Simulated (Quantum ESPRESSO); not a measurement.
# VOs: magnetism against volume, part 2 of 2

How does volume change the magnetic state of VOs?

Quantum ESPRESSO 7.5; PBE; plane waves with GBRV 1.5 PBE potentials, no spin-orbit coupling.

So far: The starting structure; Volume 0.8, ferro ++; Volume 0.8, antiferro q=(0,0,1/2) +-+-.

### 4. Volume 0.8, no spin polarisation

Input file pw.py:

```python
from ase import Atoms
from ase.calculators.espresso import Espresso, EspressoProfile

atoms = Atoms(['V', 'Os'],
    cell=[[2.80033886, 0.0, 0.0],
         [0.0, 2.80033886, 0.0],
         [0.0, 0.0, 2.80033886]],
    scaled_positions=[[0.0, 0.0, 0.0],
         [0.5, 0.5, 0.5]],
    pbc=True)
input_data = {
    'control': {'calculation': 'scf', 'prefix': 'pwscf', 'outdir': './tmp', 'disk_io': 'nowf', 'tprnfor': True, 'tstress': True},
    'system': {'ecutwfc': 40.0, 'ecutrho': 280.0, 'nbnd': 21, 'occupations': 'smearing', 'smearing': 'fd', 'degauss': 0.00734986},
    'electrons': {'conv_thr': 4e-09, 'electron_maxstep': 150, 'mixing_beta': 0.3},
}
atoms.calc = Espresso(
    profile=EspressoProfile(command='mpirun -n 2 pw.x -nk 2', pseudo_dir='pseudo'),
    pseudopotentials={'V': 'v_pbe_v1.4.uspp.F.UPF', 'Os': 'os_pbe_v1.2.uspp.F.UPF'},
    input_data=input_data,
    kpts=(10, 10, 10),
    koffset=(0, 0, 0))
atoms.get_potential_energy()
energy = atoms.calc.results['free_energy']
print(f'free energy: {energy:.6f} eV')
```

On the command line:

```console
$ OMP_NUM_THREADS=1 python3 pw.py > pw.log
```

What it wrote:

```text
     [... lines left out ...]
free energy: -4674.647576 eV
--- espresso.pwo ---
Program PWSCF v.7.5 starts
     [... lines left out ...]
     number of atoms/cell      =            2
     [... lines left out ...]
     number of electrons       =        29.00
     number of Kohn-Sham states=           21
     kinetic-energy cutoff     =      40.0000  Ry
     charge density cutoff     =     280.0000  Ry
     scf convergence threshold =      4.0E-09
     [... lines left out ...]
     48 Sym. Ops., with inversion, found
     [... lines left out ...]
     number of k points=    56  Fermi-Dirac smearing, width (Ry)=  0.0073
     [... lines left out ...]
     iteration # 10     ecut=    40.00 Ry     beta= 0.30
     [... lines left out ...]
     the Fermi energy is    28.5654 ev
!    total energy              =    -343.58028973 Ry
     estimated scf accuracy    <          2.2E-09 Ry
     smearing contrib. (-TS)   =      -0.00479754 Ry
     [... lines left out ...]
     convergence has been achieved in  10 iterations
     [... lines left out ...]
     Total force =     0.000000     Total SCF correction =     0.000000
     [... lines left out ...]
          total   stress  (Ry/bohr**3)                   (kbar)     P=     1063.34
     [... lines left out ...]
```

It took 13 s on 2 MPI ranks of Intel Xeon Platinum 8259CL at 2.50GHz (Skylake/Cascade Lake), shared host; peak memory 0.31 GiB; 25 s of CPU time.

Read from the output:

```
smearing term TS : 0.06527 eV
pressure         : 106.3 GPa
final state      : non-magnetic (no spin polarisation)
```

### 5. Volume 1.16, ferro ++

Input file pw.py:

```python
from ase import Atoms
from ase.calculators.espresso import Espresso, EspressoProfile

atoms = Atoms(['V', 'Os'],
    cell=[[3.16956689, 0.0, 0.0],
         [0.0, 3.16956689, 0.0],
         [0.0, 0.0, 3.16956689]],
    scaled_positions=[[0.0, 0.0, 0.0],
         [0.5, 0.5, 0.5]],
    pbc=True,
    magmoms=[1.5, 1.0])
input_data = {
    'control': {'calculation': 'scf', 'prefix': 'pwscf', 'outdir': './tmp', 'disk_io': 'nowf', 'tprnfor': True, 'tstress': True},
    'system': {'ecutwfc': 40.0, 'ecutrho': 280.0, 'nbnd': 23, 'occupations': 'smearing', 'smearing': 'fd', 'degauss': 0.00734986, 'nspin': 2},
    'electrons': {'conv_thr': 4e-09, 'electron_maxstep': 150, 'mixing_beta': 0.3},
}
atoms.calc = Espresso(
    profile=EspressoProfile(command='mpirun -n 2 pw.x -nk 2', pseudo_dir='pseudo'),
    pseudopotentials={'V': 'v_pbe_v1.4.uspp.F.UPF', 'Os': 'os_pbe_v1.2.uspp.F.UPF'},
    input_data=input_data,
    kpts=(10, 10, 10),
    koffset=(0, 0, 0))
atoms.get_potential_energy()
energy = atoms.calc.results['free_energy']
print(f'free energy: {energy:.6f} eV')
print('site moments (muB):', atoms.get_magnetic_moments().round(3))
```

On the command line:

```console
$ OMP_NUM_THREADS=1 python3 pw.py > pw.log
```

What it wrote:

```text
     [... lines left out ...]
free energy: -4675.700641 eV
site moments (muB): [ 0.692 -0.094]
--- espresso.pwo ---
Program PWSCF v.7.5 starts
     [... lines left out ...]
     number of atoms/cell      =            2
     [... lines left out ...]
     number of electrons       =        29.00
     number of Kohn-Sham states=           23
     kinetic-energy cutoff     =      40.0000  Ry
     charge density cutoff     =     280.0000  Ry
     scf convergence threshold =      4.0E-09
     [... lines left out ...]
     48 Sym. Ops., with inversion, found
     [... lines left out ...]
     number of k points=    56  Fermi-Dirac smearing, width (Ry)=  0.0073
     [... lines left out ...]
     iteration # 16     ecut=    40.00 Ry     beta= 0.30
     [... lines left out ...]
     Magnetic moment per site  (integrated on atomic sphere of radius R)
     atom   1 (R=0.357)  charge= 11.4007  magn=  0.6920
     atom   2 (R=0.357)  charge= 13.5887  magn= -0.0943
     [... lines left out ...]
     the Fermi energy is    18.5017 ev
!    total energy              =    -343.65768859 Ry
     estimated scf accuracy    <          1.2E-10 Ry
     smearing contrib. (-TS)   =      -0.00633752 Ry
     [... lines left out ...]
     total magnetization       =     0.65 Bohr mag/cell
     absolute magnetization    =     0.86 Bohr mag/cell
     convergence has been achieved in  16 iterations
     [... lines left out ...]
     Total force =     0.000000     Total SCF correction =     0.000000
     [... lines left out ...]
          total   stress  (Ry/bohr**3)                   (kbar)     P=     -292.42
     [... lines left out ...]
```

The job ended after 33 s (2 MPI ranks; peak memory 0.44 GiB; 66 s of CPU time).

Read from the output:

- smearing term TS: 0.08623 eV
- pressure: -29.24 GPa
- magnetization: 0.654 μB
- absolute magnetization: 0.864 μB
- final state: ferromagnetic
- largest moment: 0.6920 μB

The typed signs were not kept.

### 6. All points

The runs not shown differ from these in the moved quantity alone.

States, by row:

```csv
volume,ferro ++,"antiferro q=(0,0,1/2) +-+-",no spin polarisation
0.8,non-magnetic,non-magnetic,non-magnetic
0.86,non-magnetic,non-magnetic,non-magnetic
0.92,non-magnetic,non-magnetic,non-magnetic
0.96,non-magnetic,non-magnetic,non-magnetic
1,non-magnetic,non-magnetic,non-magnetic
1.05,non-magnetic,non-magnetic,non-magnetic
1.1,ferromagnetic,non-magnetic,non-magnetic
1.16,ferromagnetic,ferromagnetic,non-magnetic
```

The largest site moment by volume:

```csv
volume (factor),ferro ++ (μB),"antiferro q=(0,0,1/2) +-+- (μB)"
0.800,2.1e-4,7.6e-5
0.860,1.7e-4,1.3e-4
0.920,4.5e-4,1.2e-4
0.960,3.2e-4,3.5e-4
1.000,4.1e-4,3.8e-4
1.050,0.0367,3.9e-4
1.100,0.438,0.00213
1.160,0.692,0.692
```

The energy less that of the parallel start by volume; values in meV a seeded atom:

```csv
volume (factor),"antiferro q=(0,0,1/2) +-+-",no spin polarisation
0.800,-6.5e-6,-0.0193
0.860,-0.00159,-0.0195
0.920,-0.00159,-0.0198
0.960,0.00160,-0.0199
1.000,1.0e-6,-0.0200
1.050,-0.00306,-0.0216
1.100,0.671,0.649
1.160,-0.00162,3.75
```

The energy over the lowest by volume; values in meV an atom:

```csv
volume (factor),ferro ++,"antiferro q=(0,0,1/2) +-+-",no spin polarisation
0.800,755,755,755
0.860,329,329,329
0.920,97.6,97.6,97.6
0.960,23.9,23.9,23.9
1.000,0.0200,0.0200,0
1.050,25.4,25.3,25.3
1.100,97.5,98.2,98.1
1.160,228,228,232
```

### 7. Summary of results

```
moment, parallel start       : 1.7e-4 to 0.692 μB
states met from these starts : ferromagnetic and non-magnetic
```

The parallel start holds a moment of 0.15 μB or more only at 1.1 and 1.16. Some or all runs of the second start lost their moments or typed signs, and their energies are those of the state reached. The largest moment of the start antiferro q=(0,0,1/2) +-+- lies between 7.6e-5 and 0.692 μB. Energies are free energies at an electronic temperature of 1160 K, which lowers moments and differences where the moments are itinerant.

[Logs and program files are shortened in this print: banners, set-up blocks, solver, clock and traceback lines can be left out without a mark of their own.]

[Logs are printed without paths, hosts, clocks, repeated set-up lines and the standing remarks that a program may print on its own settings, such as how far it seeks lower states.]

[Hosts, paths, dates, database ids (printed as entryN), source tags and the programs' standing remarks are cut or masked in the printed files.]

[Where a cell is said to come from a database of computed structures, the database is the Materials Project.]
